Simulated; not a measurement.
# Na3Be (built on the sites of a database entry of CaTl3): from the cell to its phonons, part 2 of 2

Aim: the vibrations of Na3Be (built on the sites of a database entry of CaTl3), their spectra, and whether the structure is stable.

DFT LDA, scalar-relativistic, plane waves, norm-conserving pseudopotentials.

So far. Step 4 (Tight relaxation): The forces vanish by symmetry and the pressure is 0.000 GPa, within the tolerances set. The cell now holds 23.87 Å³/atom. The relaxed cell has a = 4.570 Å (conventional setting).

The structure was built from a prototype and need not be the compound's stable phase.

## 5. Linear response at the zone centre

The zone centre comes first: it holds the modes that light can see, as far as symmetry allows. No field response is asked, since the mesh shows no gap.

Contents of input.yaml:

```yaml
crystal:
  lattice:
    - [4.5703379561, 0.0, 0.0]
    - [0.0, 4.5703379561, 0.0]
    - [0.0, 0.0, 4.5703379561]
  atoms:
    - { symbol: Be, position: [0.0, 0.0, 0.0] }
    - { symbol: Na, position: [0.0, 0.5, 0.5] }
    - { symbol: Na, position: [0.5, 0.0, 0.5] }
    - { symbol: Na, position: [0.5, 0.5, 0.0] }
kpoints:
  mp_grid: { grid: [12, 12, 12] }
hamiltonian:
  xc: lda
  pseudopotentials: { kind: nc }
scf:
  occupations: { method: methfessel_paxton, width: 0.2 }
output:
  eigenvalues: true
phonons:
  method: dfpt
```

Launch:

```bash
dft run input.yaml --threads 8 --pin off --max-ram 14336MiB --backend cpu --events-out ev --progress --plain --runs-dir out
```

Output:

```text
zone centre: on kpoints.mp_grid the ground state, and the responses unless they are solved on pairs of k-points, stand on 343 of the mesh's 1728 k-points, reduced under 8 symmetry operations, with k and −k counted as one. Each operation leaves every solved displacement unchanged or reverses it
[...]
Crystal: 4 atoms, lattice volume = 95.465 Å³
Basis set: ecut = 1197.300995 eV, 9045 PW (Γ), exchange–correlation on 108×108×108 points (8 copies of the dense FFT grid, shifted against one another)
Bands: 20, of which v1, the nominal top of the filled ones, is band 16 counted from 1 (15 counted from 0)
Symmetry: 48 space group operations
k-points: 343 of 1728 (irreducible under 8 space group operations)
[...]
SCF iter   1: F=—  HF=-4097.921671 eV  |F-HF|=—  |Δ(HF+E_count)|=         —  Δρ=1.23e-2  dr2=8.93e-2  ethr=3.10e-3  ⟨swp⟩=6.0  Hψ=34657  notcnv=0
[...]
SCF iter  10: F=-4097.895244 eV  HF=-4097.895244 eV  |F-HF|=1.82e-12  |Δ(HF+E_count)|=  5.46e-12  S|Δr|=    0.00e0  Δρ=3.50e-8  dr2=1.32e-12  ethr=1.00e-12  ⟨swp⟩=6.5  Hψ=29177  notcnv=0
SCF 1 converged in 10 iterations: F = -4097.895244 eV  dr2 = 1.32e-12
DFPT response loops at Γ: preconditioner auto → Kerker (q_TF=auto, 2.262 Å⁻¹) (partly filled bands, converged f_vac=0.000); β = 1.00, the filter's whole step (`scf.mixing.beta` (0.50) is not read by the response loops under this deck's `scf.mixing.preconditioner`; to damp them name `kerker` or `kerker_dos`, under which they read `scf.mixing.beta`, and type it under 1.00, their step now; both keys bind the ground state too); Broyden in place of MSR1
SCF converged after 10 iterations
[...]
Free energy (F): -4097.895244 eV
[...]
Internal energy: -4097.896455 eV  (E = F + TS)
E sigma→0 (E₀):  -4097.895547 eV
Entropy (-TS):   0.001211 eV (0.303 meV/atom)
Fermi energy:    2.877584 eV
[...]
--- Band table (eV; the first three rows and the last of 343) ---
  k-point 0: bands = [... 12 lower, -21.6437, -1.8587, 4.1010, 4.1010, 4.1010, 4.2297, 6.5356, 6.5356]
  k-point 1: bands = [... 12 lower, -21.6442, -1.8119, 3.5078, 4.1311, 4.1311, 4.5794, 6.5765, 6.8811]
  k-point 2: bands = [... 12 lower, -21.6454, -1.6725, 2.7403, 4.2187, 4.2187, 4.8304, 6.6953, 7.6576]
  k-point 342: bands = [... 12 lower, -21.6205, 1.2800, 2.6857, 2.6857, 2.6857, 3.7963, 4.8464, 4.8464]
--- Phonons (Γ-DFPT): 3 representative perturbations + reference, on 343 of 1728 k-points (Σ response iterations 12) ---
  k mesh reduced under 8 symmetry operations, with k and −k counted as one. Each operation leaves every solved displacement unchanged or reverses it
  ASR residual: 8.843e-5 → 0.000e0 eV/Å²; symmetrization residual: 8.156e-6 eV/Å²
  ASR residual per site (eV/Å²): 8.84e-5 1.90e-5 1.90e-5 1.90e-5
  Γ frequencies (cm⁻¹): 0.00 0.00 0.00 105.12 105.12 105.12 177.10 177.10 177.10 194.43 194.43 194.43
  non-analytic LO–TO correction: not included (Born effective charges unavailable; polar crystals: no LO–TO splitting at Γ)
```

It took 1.8 min on 8 threads of Arm Neoverse V2, shared host; peak memory 5.6 GiB.

The column dr2 measures how far the density is from self-consistency, as an energy; F and HF (Harris–Foulkes) agree once it is small.

Numbers from this step:

| Quantity | Value |
| --- | --- |
| sum-rule residual before enforcement | 8.84e-5 eV/Å² |
| point group | m-3m |
| highest optical mode at the zone centre (no LO-TO term) | 194.4 cm⁻¹ |
| lowest optical zone-centre mode | 105.1 cm⁻¹ |

Patterns of degenerate modes are one choice out of their space. Modes at Γ, with each element's share of the kinetic energy:

| mode | frequency (cm⁻¹) | symmetry | Be % | Na % |
| --- | --- | --- | --- | --- |
| 1 | 0.0 | acoustic | 12 | 88 |
| 2 | 0.0 | acoustic | 12 | 88 |
| 3 | 0.0 | acoustic | 12 | 88 |
| 4 | 105.1 | T2u | 0 | 100 |
| 5 | 105.1 | T2u | 0 | 100 |
| 6 | 105.1 | T2u | 0 | 100 |
| 7 | 177.1 | T1u | 78 | 22 |
| 8 | 177.1 | T1u | 78 | 22 |
| 9 | 177.1 | T1u | 78 | 22 |
| 10 | 194.4 | T1u | 11 | 89 |
| 11 | 194.4 | T1u | 11 | 89 |
| 12 | 194.4 | T1u | 11 | 89 |

Displacements in mode 6 (105.1 cm⁻¹), the largest set to 1:
```
Be1  0.00  0.00  0.00
Na2  0.00  0.19  0.00
Na3  1.00  0.00  0.00
Na4 -1.00 -0.19  0.00
```

Displacements in mode 11 (194.4 cm⁻¹), the largest set to 1:
```
Be1  0.75  0.00  0.00
Na2  1.00  0.00  0.00
Na3 -0.65  0.00  0.00
Na4 -0.65  0.00  0.00
```

Before it was imposed, the acoustic sum rule was missed by 8.8e-5 eV/Å². Small misses are needed for a sound result but don't prove that mesh and cutoff are converged. The lowest optical mode is real, 105 cm⁻¹.

## 6. Response at finite wavevector

Stability and thermal properties need the whole zone. Linear response on a 2×2×2 q mesh gives force constants as far as a supercell of that size would.

Edit input.yaml of step 5 so:

```diff
@@ -21 +21,8 @@
   method: dfpt
+  qmesh: [2, 2, 2]
+  temperatures: { t_max: 1000, t_step: 50 }
+  qpath:
+    path:
+      - [[0.0, 0.0, 0.0], [0.0, 0.5, 0.0], [0.5, 0.5, 0.0], [0.0, 0.0, 0.0], [0.5, 0.5, 0.5], [0.0, 0.5, 0.0]]
+      - [[0.5, 0.5, 0.5], [0.5, 0.5, 0.0]]
+    npoints: 10
```

Output:

```text
[...]
Crystal: 4 atoms, lattice volume = 95.465 Å³
Basis set: ecut = 1197.300995 eV, 9045 PW (Γ), exchange–correlation on 108×108×108 points (8 copies of the dense FFT grid, shifted against one another)
Bands: 20, of which v1, the nominal top of the filled ones, is band 16 counted from 1 (15 counted from 0)
Symmetry: 48 space group operations
k-points: 84 of 1728
[...]
SCF iter   1: F=—  HF=-4097.921655 eV  |F-HF|=—  |Δ(HF+E_count)|=         —  Δρ=1.23e-2  dr2=8.93e-2  ethr=3.10e-3  ⟨swp⟩=6.0  Hψ=8481  notcnv=0
[...]
SCF iter  10: F=-4097.895244 eV  HF=-4097.895244 eV  |F-HF|=1.82e-12  |Δ(HF+E_count)|=  4.55e-12  S|Δr|=    0.00e0  Δρ=3.54e-8  dr2=1.38e-12  ethr=1.00e-12  ⟨swp⟩=6.6  Hψ=7109  notcnv=0
SCF 1 converged in 10 iterations: F = -4097.895244 eV  dr2 = 1.38e-12
phonons: the bands overlap, so this run is a metal and interpolates without the dipole-dipole term. If the crystal is really an insulator or semiconductor, its LO-TO splitting is missing
NSCF: frozen V_eff on 84 k-points
WARN: eigensolver did not converge (k=11): 1 band(s) unlocked after 20 sweeps at ethr=1.70e-12 eV (storage-precision floor; scheduled 1.00e-12 eV) (lowest unlocked band 19, counted from 0; max residual 1.75e-5 eV among the unlocked bands, 1.75e-5 eV over every band; other slots of this pass that fall short are told together in one closing line; warning suppressed until the next SCF loop or pass starts)
WARN: eigensolver did not converge in 12 slots of this pass, the one above among them; of largest residual over every band (k=27): 1 band(s) unlocked (lowest unlocked band 19, counted from 0; max residual 6.88e-5 eV among the unlocked bands, 6.88e-5 eV over every band); of lowest unlocked band (k=11): band 19
[...]
DFPT response loops at q = (0, 0, 0) (fractional): preconditioner auto → Kerker (q_TF=auto, 2.262 Å⁻¹) (partly filled bands, converged f_vac=0.000); β = 1.00, the filter's whole step (`scf.mixing.beta` (0.50) is not read by the response loops under this deck's `scf.mixing.preconditioner`; to damp them name `kerker` or `kerker_dos`, under which they read `scf.mixing.beta`, and type it under 1.00, their step now; both keys bind the ground state too); Broyden in place of MSR1
[...]
SCF converged after 10 iterations
[...]
Free energy (F): -4097.895244 eV
[...]
Internal energy: -4097.896455 eV  (E = F + TS)
E sigma→0 (E₀):  -4097.895547 eV
Entropy (-TS):   0.001211 eV (0.303 meV/atom)
Fermi energy:    2.877584 eV
[...]
--- Band table (eV; the first three rows and the last of 84) ---
  k-point 0: bands = [... 12 lower, -21.6437, -1.8587, 4.1010, 4.1010, 4.1010, 4.2297, 6.5356, 6.5356]
  k-point 1: bands = [... 12 lower, -21.6442, -1.8119, 3.5078, 4.1311, 4.1311, 4.5794, 6.5765, 6.8811]
  k-point 2: bands = [... 12 lower, -21.6454, -1.6725, 2.7403, 4.2187, 4.2187, 4.8304, 6.6953, 7.6576]
  k-point 83: bands = [... 12 lower, -21.6205, 1.2800, 2.6857, 2.6857, 2.6857, 3.7963, 4.8464, 4.8464]
--- Phonons (Γ-DFPT): 3 representative perturbations + reference (Σ response iterations 9) ---
  ASR residual: 3.883e-5 → 0.000e0 eV/Å²; symmetrization residual: 2.410e-6 eV/Å²
  ASR residual per site (eV/Å²): 3.88e-5 9.92e-6 9.92e-6 9.92e-6
[...]
--- Phonons (arbitrary-q DFPT): 4 irreducible q on the 2×2×2 mesh ---
  q = [0.0000, 0.0000, 0.0000] (star 1, of the zone-centre solve; hermiticity 2.26e-6, symmetrization 4.24e-14): -0.00 0.00 0.00 105.11 105.11 105.11 177.10 177.10 177.10 194.43 194.43 194.43
  q = [0.0000, 0.0000, -0.5000] (star 3, 7 solved perturbations in 2107 linear systems a pass and spin channel, the states on 343 of 1728 k-point pairs; hermiticity 1.73e-6, symmetrization 4.27e-12, the responses' own estimated error 3.5e-5 eV/Å²): 80.97 80.97 101.50 101.76 101.76 122.39 150.92 170.25 170.25 177.79 177.79 184.44
[...]
sum rule: each row above includes the acoustic sum rule's correction from the zone centre's row sums; it moved no ω² by more than (1.08 cm⁻¹)²
  mesh force constants: q→R imaginary residual 4.06e-18; ASR residual 3.883e-5 → 0.000e0 eV/Å²; symmetrization residual 1.332e-15 eV/Å²
  interpolated dispersion: 62 rows × 12 modes
  density of states and harmonic sums: on the 14×14×14 q-mesh, interpolated from the force constants of a 2×2×2 supercell (no non-analytic term)
  largest difference from the sums on the solved wave vectors: F 2.83e-1 eV, S 3.73e-4 and C_V 9.04e-5 eV/K
  zero-point energy: 0.097564 eV/cell   skipped modes (ω ≤ 0): 24, of them read as no rigid motion or as one in doubt: 21 (7.945e-2 modes/cell left out, lowest -24.43 cm⁻¹)   left out of the sums: 6.71e-3 of the cell's modes: C_V's classical limit lies that fraction below 3 k_B per atom; for a crystal, a wire or a layer, F and S can be off by more, and a phonons.interpolated_qmesh denser along its periods is the remedy for the sampling
```

Run time: 6.8 min. Hardware: 8 threads; peak memory 5.1 GiB; 54 min of CPU time.

Numbers from this step:

- sum-rule residual before enforcement: 3.88e-5 eV/Å²
- lowest frequency on the path: -24.43 cm⁻¹
- highest frequency on the path or at a solved wavevector: 220.4 cm⁻¹
- lowest mode on the q mesh (acoustic modes at Γ apart): -24.43 cm⁻¹

Frequencies (cm⁻¹) solved at each irreducible wavevector; negative means imaginary. Frequencies by wavevector, by row:

| q in reciprocal lattice units | star | mode 1 | mode 2 | mode 3 | mode 4 | mode 10 | mode 11 | mode 12 |
| --- | --- | --- | --- | --- | --- | --- | --- | --- |
| 0 0 0 | 1 | 0 | 0 | 0 | 105.1 | 194.4 | 194.4 | 194.4 |
| 0 0 -0.5 | 3 | 81 | 81 | 101.5 | 101.8 | 177.8 | 177.8 | 184.4 |
| 0 -0.5 -0.5 | 3 | -22.3 | 102.6 | 106.3 | 106.3 | 176 | 176 | 189.2 |
| -0.5 -0.5 -0.5 | 1 | -24.4 | -24.4 | -24.4 | 102 | 184.7 | 184.7 | 220.4 |

Interpolated from a 2×2×2 q mesh. Phonon branches along the path, in cm⁻¹:

| point | branch 1 | branch 2 | branch 3 | branch 4 | branch 9 | branch 10 | branch 11 | branch 12 |
| --- | --- | --- | --- | --- | --- | --- | --- | --- |
| Γ | 0 | 0 | 0 | 105 | 177 | 194 | 194 | 194 |
| halfway | 50 | 50 | 73 | 103 | 178 | 183 | 188 | 188 |
| X | 81 | 81 | 102 | 102 | 170 | 178 | 178 | 184 |
| halfway | 56 | 84 | 97 | 107 | 170 | 174 | 175 | 189 |
| M | -22 | 103 | 106 | 106 | 168 | 176 | 176 | 189 |
| halfway | 44 | 72 | 89 | 98 | 177 | 180 | 182 | 189 |
| Γ | 0 | 0 | 0 | 105 | 177 | 194 | 194 | 194 |
| halfway | 51 | 51 | 73 | 120 | 168 | 180 | 180 | 201 |
| R | -24 | -24 | -24 | 102 | 185 | 185 | 185 | 220 |
| halfway | 53 | 61 | 64 | 107 | 169 | 177 | 180 | 203 |
| X | 81 | 81 | 102 | 102 | 170 | 178 | 178 | 184 |
| jump to R | -24 | -24 | -24 | 102 | 185 | 185 | 185 | 220 |
| halfway | -23 | 58 | 58 | 102 | 179 | 180 | 180 | 210 |
| M | -22 | 103 | 106 | 106 | 168 | 176 | 176 | 189 |

Tetrahedra on a 14×14×14 mesh, mean over bins of 2 cm-1. Interpolated from a 2×2×2 q mesh. Table of phonon density of states by wavenumber; read off at these points:

wavenumber (cm⁻¹), phonon density of states (1/cm⁻¹/cell) and a bar:
```
    -25.0      0.000 
    -19.0      0.003 
    -11.0      0.003 
     -5.0      0.003 
      1.0      0.003 
      9.0      0.004 
     15.0      0.006 
     21.0      0.008 #
     29.0      0.014 #
     35.0      0.020 ##
     41.0      0.028 ##
     49.0      0.051 ####
     55.0      0.041 ###
     61.0      0.041 ###
     69.0      0.043 ####
     75.0      0.048 ####
     81.0      0.060 #####
     89.0      0.059 #####
     95.0      0.030 ##
    101.0      0.055 #####
    107.0      0.126 ###########
    109.0      0.128 ###########
    115.0      0.082 #######
    121.0      0.057 #####
    127.0      0.058 #####
    135.0      0.112 #########
    141.0      0.025 ##
    145.0      0.107 #########
    147.0      0.083 #######
    155.0      0.038 ###
    161.0      0.038 ###
    167.0      0.089 #######
    169.0      0.235 ####################
    175.0      0.183 ###############
    177.0      0.358 ##############################
    181.0      0.158 #############
    187.0      0.049 ####
    195.0      0.044 ####
    201.0      0.024 ##
    207.0      0.015 #
    215.0      0.007 #
    221.0      0.000
```

The partial phonon density of states has structure finer than the step of the table below, so its rows give means over 5 cm⁻¹, whole bins alone (the curve runs from -30.7 to 236 cm⁻¹). Peaks (cm⁻¹: height): Be 177.5: 0.200; Na 43.2: 0.0593, 80.1: 0.0625, 107.0: 0.113, 135.5: 0.0722, 145.6: 0.0747, 177.5: 0.0792, 190.9: 0.0730.

Phonopy on the run's constants, 13x13x13 mesh, Gaussian sigma 2.0 cm-1. Interpolated from a 2×2×2 q mesh. The partial phonon density of states by wavenumber; means over each step; values in 1/cm⁻¹/cell:

| wavenumber (cm⁻¹) | Be | Na |
| --- | --- | --- |
| -25 | 0 | 9.0e-4 |
| -20 | 3.1e-6 | 0.00948 |
| -15 | 3.0e-7 | 0.00381 |
| -10 | 0 | 4.9e-5 |
| -5 | 5.6e-6 | 3.4e-5 |
| 0 | 2.5e-5 | 1.8e-4 |
| 5 | 3.3e-6 | 3.2e-5 |
| 10 | 1.3e-5 | 2.6e-4 |
| 15 | 1.8e-4 | 0.00762 |
| 20 | 2.7e-4 | 0.0205 |
| 25 | 2.9e-4 | 0.00673 |
| 30 | 6.4e-4 | 0.0150 |
| 35 | 7.5e-4 | 0.0101 |
| 40 | 0.00112 | 0.0294 |
| 45 | 0.00196 | 0.0520 |
| 50 | 0.00167 | 0.0306 |
| 55 | 0.00189 | 0.0358 |
| 60 | 0.00176 | 0.0478 |
| 65 | 0.00147 | 0.0408 |
| 70 | 0.00136 | 0.0326 |
| 75 | 0.00160 | 0.0504 |
| 80 | 0.00140 | 0.0583 |
| 85 | 0.00122 | 0.0502 |
| 90 | 0.00130 | 0.0458 |
| 95 | 0.00106 | 0.0419 |
| 100 | 0.00107 | 0.0468 |
| 105 | 0.00234 | 0.0896 |
| 110 | 0.00309 | 0.105 |
| 115 | 0.00448 | 0.0774 |
| 120 | 0.00577 | 0.0571 |
| 125 | 0.00731 | 0.0492 |
| 130 | 0.00977 | 0.0491 |
| 135 | 0.0166 | 0.0658 |
| 140 | 0.00813 | 0.0504 |
| 145 | 0.00847 | 0.0675 |
| 150 | 0.00526 | 0.0524 |
| 155 | 0.00260 | 0.0348 |
| 160 | 0.00422 | 0.0328 |
| 165 | 0.0410 | 0.0351 |
| 170 | 0.115 | 0.0437 |
| 175 | 0.154 | 0.0601 |
| 180 | 0.142 | 0.0689 |
| 185 | 0.0335 | 0.0433 |
| 190 | 0.0100 | 0.0661 |
| 195 | 0.00303 | 0.0480 |
| 200 | 8.4e-4 | 0.0275 |
| 205 | 2.8e-4 | 0.0176 |
| 210 | 8.6e-5 | 0.0121 |
| 215 | 1.7e-5 | 0.00736 |
| 220 | 2.0e-7 | 0.00227 |
| 225 | 0 | 1.1e-4 |
| 230 | 0 | 0 |

Symmetry leaves 4 wavevectors to solve. The lowest mode among them, the acoustic zeros apart, lies at q = (-0.5, -0.5, -0.5) and is imaginary, 24.4i cm⁻¹, so the energy falls along it.

## 7. Outcome

- space group after relaxation (within 0.01 Å): Pm-3m
- volume per atom: 23.9 Å³
- electronic character: no gap on this mesh
- highest optical mode at the zone centre (no LO-TO term): 194 cm⁻¹
- lowest optical zone-centre mode: 105 cm⁻¹
- lowest mode on the q mesh (acoustic modes at Γ apart): -24.4 cm⁻¹
- highest frequency on the path or at a solved wavevector: 220 cm⁻¹
- imaginary modes on the 2×2×2 q mesh: yes

Modes are clearly imaginary (beyond 10i cm⁻¹) at 2 of the 4 irreducible wavevectors, most at q = (-0.5, -0.5, -0.5) (24.4i cm⁻¹), so this structure is not a minimum of the energy. The optical modes at Γ span 105 to 194 cm⁻¹. The highest mode in this list at Γ, 194.4 cm⁻¹, is mostly motion of Na (89 % of the kinetic energy). With no gap, or one that is small against the smearing, the frequencies hang on the k mesh and the smearing, most of all near Kohn anomalies. The phonon runs are without spin polarisation, although the cell has an odd electron count. A phonon run warned that its eigensolver left some bands unconverged in a pass. The starting cell was built on a prototype and not taken from a measurement, so the phase need not exist. These are harmonic frequencies at zero temperature: anharmonic shifts, linewidths and thermal expansion are left out.

[Logs are printed without paths, hosts, clocks, repeated set-up lines and the standing remarks that a program may print on its own settings, such as how far it seeks lower states.]

[Hosts, paths, dates, database ids (printed as entryN), source tags and the programs' standing remarks are cut or masked in the printed files.]
